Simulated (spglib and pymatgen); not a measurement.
Simulated powder pattern, Cu Kα, λ = 1.54184 Å (kinematic, ideal powder, no thermal factors, no anomalous dispersion; the 14 strongest lines at most, above 1 %, up to 2θ = 90°):

```csv
2θ (°),I/Imax (%)
16.89,17
26.41,100
27.78,10
34.89,13
43.38,25
44.01,49
51.50,29
52.62,14
63.02,7.5
69.55,5.4
70.49,11
80.05,14
81.38,7.5
85.63,5.9
```

Question: Pick the candidate that matches the pattern.
A) InCuSnSe4, I-4 (No. 82), a = b = 5.9002 Å, c = 11.4818 Å, α = β = γ = 90.00°
B) In2CuSe3I, Cm (No. 8), a = 14.2237 Å, b = 4.1882 Å, c = 7.3161 Å, α = γ = 90.00°, β = 100.05°
C) GaCuSnSe4, I-4 (No. 82), a = b = 5.6791 Å, c = 11.3092 Å, α = β = γ = 90.00°
D) InAgSnSe4, I-4 (No. 82), a = b = 6.0281 Å, c = 11.4502 Å, α = β = γ = 90.00°

Answer: A, InCuSnSe4, I-4 (No. 82), a = b = 5.9002 Å, c = 11.4818 Å, α = β = γ = 90.00°

Other candidates: GaCuSnSe4, DFT-relaxed, Materials Project mp-1224922; InAgSnSe4, DFT-relaxed, Materials Project mp-1223888; In2CuSe3I, DFT-relaxed, Materials Project mp-1224181.

The structure is the DFT-relaxed one (GGA, GGA+U or r2SCAN) of Materials Project entry mp-1224129. By spglib and pymatgen, symprec 0.01 Å.
